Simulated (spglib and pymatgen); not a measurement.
Space group Cmmm (No. 65); a = 3.916 Å, b = 20.938 Å, c = 3.960 Å, α = β = γ = 90.00°

```csv
atom,site,symmetry,x,y,z
Y,4j,m2m,0.5000,0.1688,0.5000
Si,4i,m2m,0.0000,0.4438,0.0000
Si,4i,m2m,0.0000,0.2175,0.0000
Si,4j,m2m,0.5000,0.4438,0.5000
Ni,4i,m2m,0.0000,0.1098,0.0000
```

Task: List the strongest reflections for Cu Kα radiation (λ = 1.54184 Å).

Result: Simulated powder pattern, Cu Kα, λ = 1.54184 Å (kinematic, ideal powder, no thermal factors, no anomalous dispersion; the 30 strongest lines at most, above 1 %, up to 2θ = 90°):

| 2θ (°) | I/Imax (%) | hkl |
|---|---|---|
| 8.45 | 6.0 | (020) |
| 16.94 | 27 | (040) |
| 24.03 | 4.8 | (021) |
| 26.09 | 6.6 | (130) |
| 31.27 | 19 | (150) |
| 32.44 | 9.3 | (111) |
| 34.25 | 34 | (061) |
| 34.68 | 100 | (131) |
| 37.85 | 4.8 | (170) |
| 41.35 | 11 | (081) |
| 44.45 | 6.8 | (171) |
| 45.34 | 28 | (190) |
| 45.83 | 24 | (002) |
| 46.37 | 23 | (200) |
| 49.23 | 6.6 | (0 10 1) |
| 51.16 | 3.9 | (191) |
| 56.53 | 6.6 | (152) |
| 57.74 | 7.7 | (0 12 1) |
| 58.76 | 6.5 | (1 11 1) |
| 58.90 | 14 | (261) |
| 63.85 | 5.6 | (281) |
| 66.44 | 17 | (192) |
| 67.24 | 14 | (202) |
| 69.94 | 4.4 | (2 10 1) |
| 76.31 | 9.0 | (1 15 1) |
| 77.07 | 6.5 | (2 12 1) |
| 77.53 | 9.2 | (133) |
| 78.33 | 8.9 | (331) |
| 83.02 | 3.8 | (0 18 0) |
| 85.25 | 4.5 | (390)+(2 14 1) |

The structure is the DFT-relaxed one (GGA, GGA+U or r2SCAN) of Materials Project entry mp-10284. By spglib and pymatgen, symprec 0.01 Å.
